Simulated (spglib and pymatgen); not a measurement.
Ho$_{4}$CdRh: one structure

Space group F-43m (No. 216); a = 13.4695 Å, b = 13.4695 Å, c = 13.4695 Å, α = 90.00°, β = 90.00°, γ = 90.00°

```
atom  site  symmetry       x       y       z
----  ----  --------  ------  ------  ------
Ho     24f      2.mm  0.0000  0.0000  0.3134
Ho     24g      2.mm  0.0605  0.2500  0.2500
Ho     16e       .3m  0.9008  0.9008  0.9008
Cd     16e       .3m  0.6694  0.6694  0.6694
Rh     16e       .3m  0.1077  0.1077  0.1077
```

**Question.** Which lines does a powder of this crystal give with Mo Kα radiation (λ = 0.71073 Å)?

**Answer.** Simulated powder pattern, Mo Kα, λ = 0.71073 Å (kinematic, ideal powder, no thermal factors, no anomalous dispersion; the 30 strongest lines at most, above 1 %, up to 2θ = 45°):

```json
[
 {"2θ (°)": "13.21", "I/Imax (%)": "26", "hkl": "(331)"},
 {"2θ (°)": "14.85", "I/Imax (%)": "51", "hkl": "(422)"},
 {"2θ (°)": "15.76", "I/Imax (%)": "100", "hkl": "(511)+(333)"},
 {"2θ (°)": "17.17", "I/Imax (%)": "31", "hkl": "(440)"},
 {"2θ (°)": "17.96", "I/Imax (%)": "6.5", "hkl": "(531)"},
 {"2θ (°)": "19.93", "I/Imax (%)": "2.7", "hkl": "(533)"},
 {"2θ (°)": "21.06", "I/Imax (%)": "3.2", "hkl": "(444)"},
 {"2θ (°)": "21.72", "I/Imax (%)": "6.8", "hkl": "(551)+(711)"},
 {"2θ (°)": "21.93", "I/Imax (%)": "3.0", "hkl": "(640)"},
 {"2θ (°)": "23.38", "I/Imax (%)": "9.1", "hkl": "(731)+(553)"},
 {"2θ (°)": "24.94", "I/Imax (%)": "12", "hkl": "(733)"},
 {"2θ (°)": "25.13", "I/Imax (%)": "3.0", "hkl": "(644)+(820)"},
 {"2θ (°)": "25.87", "I/Imax (%)": "55", "hkl": "(660)+(822)"},
 {"2θ (°)": "26.42", "I/Imax (%)": "15", "hkl": "(555)+(751)"},
 {"2θ (°)": "27.82", "I/Imax (%)": "3.3", "hkl": "(911)+(753)"},
 {"2θ (°)": "29.15", "I/Imax (%)": "2.7", "hkl": "(931)"},
 {"2θ (°)": "30.44", "I/Imax (%)": "18", "hkl": "(933)+(755)"},
 {"2θ (°)": "30.59", "I/Imax (%)": "2.4", "hkl": "(860)+(10 0 0)"},
 {"2θ (°)": "31.22", "I/Imax (%)": "8.9", "hkl": "(10 2 0)+(862)"},
 {"2θ (°)": "31.67", "I/Imax (%)": "11", "hkl": "(951)+(773)"},
 {"2θ (°)": "33.02", "I/Imax (%)": "4.2", "hkl": "(10 4 0)+(864)"},
 {"2θ (°)": "35.15", "I/Imax (%)": "2.5", "hkl": "(955)+(11 3 1)"},
 {"2θ (°)": "36.25", "I/Imax (%)": "5.7", "hkl": "(973)+(11 3 3)"},
 {"2θ (°)": "36.91", "I/Imax (%)": "10", "hkl": "(884)+(12 0 0)"},
 {"2θ (°)": "37.31", "I/Imax (%)": "16", "hkl": "(11 5 1)+(777)"},
 {"2θ (°)": "37.96", "I/Imax (%)": "16", "hkl": "(10 6 4)+(12 2 2)"},
 {"2θ (°)": "40.36", "I/Imax (%)": "5.2", "hkl": "(11 7 1)+(993)"},
 {"2θ (°)": "41.34", "I/Imax (%)": "3.0", "hkl": "(13 3 1)+(977)"},
 {"2θ (°)": "42.30", "I/Imax (%)": "5.9", "hkl": "(13 3 3)+(995)"},
 {"2θ (°)": "43.82", "I/Imax (%)": "5.8", "hkl": "(10 10 0)+(14 2 0)"}
]
```

The structure is the DFT-relaxed one (GGA, GGA+U or r2SCAN) of Materials Project entry mp-569478. Analysis: spglib and pymatgen, 0.01 Å.
